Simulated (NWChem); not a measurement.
Isomers of C₂H₅ClF₂Si, each optimised at PBE0/def2-SVP with NWChem, gas phase unless a solvent is named. Flexible species stand in one conformer each, which need not be the lowest.  Shieldings are non-relativistic GIAO values without spin-orbit effects.

A: C(F)(F)[Si@@H](C)Cl
B: FC(C[SiH2]Cl)F
C: F[SiH2][C@@H](F)CCl
D: CC(F)(F)[SiH2]Cl

**Question.** Rank them by 29Si shift against tetramethylsilane, PBE0/pcSseg-1 (ppm), lowest first.

**Answer.** D (-16.3), B (-7.0), C (2.2), A (8.1)
